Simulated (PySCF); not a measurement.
Gas-phase reaction: CCl4 + C4H10 (isobutane) + 6 Cl ⇌ 5 CH2Cl2

Computed with PySCF and rigid-rotor harmonic-oscillator thermochemistry at 1 bar. 'Table' is the NASA 1993 thermochemical table (part measured, part estimated). † marks an energy on the PBE0/def2-TZVP geometry and frequencies; other levels use their own. MP2 freezes the core. 6-31G* has spherical d functions here. Open shells (unrestricted): Cl (multiplicity 2, electronic degeneracy 6); the rest are closed-shell singlets. Spin-orbit splitting is ignored; it lowers the true energy and changes the entropy of Cl. B3LYP is the form with VWN-RPA correlation. MP2 isn't extrapolated to the basis-set limit; its ΔH°(298 K) is -802.8 kJ in def2-SVP and -997.7 kJ in def2-TZVPP. The harmonic model lacks anharmonicity and excited electronic states, which grow with temperature; levels with a mode under 35 cm⁻¹ are left out. Internal rotation in C4H10 (isobutane) is treated as a harmonic vibration of one conformer, which makes the entropy rough.

| level | ΔH°(298 K), kJ | minus table | ΔG°(2000 K), kJ |
|---|---|---|---|
| table | -974.0 | - | -393.2 |
| B3LYP/def2-TZVP† | -943.9 | 30.1 | -347.9 |
| HF/6-31G* | -495.2 | 478.8 | 99.7 |
| HF/def2-TZVP† | -546.0 | 428.0 | 50.0 |
| MP2/def2-TZVPP† | -997.7 | -23.7 | -401.7 |
| PBE/def2-SVP | -1001.7 | -27.7 | -415.1 |
| r2SCAN/def2-TZVP† | -1000.7 | -26.7 | -404.8 |
| LDA/def2-TZVP† | -1262.0 | -288.0 | -666.1 |
| ωB97M-V/def2-TZVP† | -1002.8 | -28.8 | -406.8 |
